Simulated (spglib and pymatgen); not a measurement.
```yaml
crystal:
  lattice:
    - [6.25290, 0.00000, 0.00000]
    - [0.00000, 6.25290, 0.00000]
    - [0.00000, 0.00000, 4.96940]
  atoms:
    - { symbol: Nb, position: [0.33690, 0.15534, 0.50000] }
    - { symbol: Nb, position: [0.66310, 0.84466, 0.50000] }
    - { symbol: Nb, position: [0.84466, 0.33690, 0.50000] }
    - { symbol: Nb, position: [0.15534, 0.66310, 0.50000] }
    - { symbol: Nb, position: [0.33690, 0.84466, 0.00000] }
    - { symbol: Nb, position: [0.66310, 0.15534, 0.00000] }
    - { symbol: Nb, position: [0.84466, 0.66310, 0.00000] }
    - { symbol: Nb, position: [0.15534, 0.33690, 0.00000] }
    - { symbol: Si, position: [0.50000, 0.50000, 0.75000] }
    - { symbol: Si, position: [0.50000, 0.50000, 0.25000] }
    - { symbol: Ni, position: [0.00000, 0.00000, 0.75000] }
    - { symbol: Ni, position: [0.00000, 0.00000, 0.25000] }
```

Question: Write the same structure as an XYZ file.

Answer: 
```xyz
12
Lattice="6.2529 0.0000 0.0000 0.0000 6.2529 0.0000 0.0000 0.0000 4.9694" Properties=species:S:1:pos:R:3 pbc="T T T"
Nb     2.1066     0.9713     2.4847
Nb     4.1463     5.2816     2.4847
Nb     5.2816     2.1066     2.4847
Nb     0.9713     4.1463     2.4847
Nb     2.1066     5.2816     0.0000
Nb     4.1463     0.9713     0.0000
Nb     5.2816     4.1463     0.0000
Nb     0.9713     2.1066     0.0000
Si     3.1265     3.1265     3.7271
Si     3.1265     3.1265     1.2424
Ni     0.0000     0.0000     3.7271
Ni     0.0000     0.0000     1.2424
```

Coordinates from mp-22396 of the Materials Project (computed, not measured). (spglib and pymatgen; tolerance 0.01 Å.)
